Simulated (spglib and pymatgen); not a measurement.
Space group P-4c2 (No. 116); a = 5.3531 Å, b = 5.3531 Å, c = 10.0604 Å, α = 90.00°, β = 90.00°, γ = 90.00°

```json
[
 {"atom": "K", "site": "2d", "symmetry": "-4..", "x": "0.5000", "y": "0.5000", "z": "0.5000"},
 {"atom": "Nb", "site": "2a", "symmetry": "2.22", "x": "0.0000", "y": "0.0000", "z": "0.2500"},
 {"atom": "F", "site": "4f", "symmetry": "..2", "x": "0.2577", "y": "0.2577", "z": "0.7500"},
 {"atom": "F", "site": "8j", "symmetry": "1", "x": "0.1917", "y": "0.1714", "z": "0.1142"}
]
```

Question: Expand the sites to the full conventional cell.

Answer: 16 atoms, in fractional coordinates:

```
atom       x       y       z
----  ------  ------  ------
K     0.5000  0.5000  0.0000
K     0.5000  0.5000  0.5000
Nb    0.0000  0.0000  0.2500
Nb    0.0000  0.0000  0.7500
F     0.2577  0.2577  0.7500
F     0.2577  0.7423  0.2500
F     0.7423  0.2577  0.2500
F     0.7423  0.7423  0.7500
F     0.1714  0.1917  0.3858
F     0.1714  0.8083  0.8858
F     0.1917  0.1714  0.1142
F     0.1917  0.8286  0.6142
F     0.8083  0.1714  0.6142
F     0.8083  0.8286  0.1142
F     0.8286  0.1917  0.8858
F     0.8286  0.8083  0.3858
```

The structure is the DFT-relaxed one (GGA, GGA+U or r2SCAN) of Materials Project entry mp-1188228. (spglib and pymatgen; tolerance 0.01 Å.)
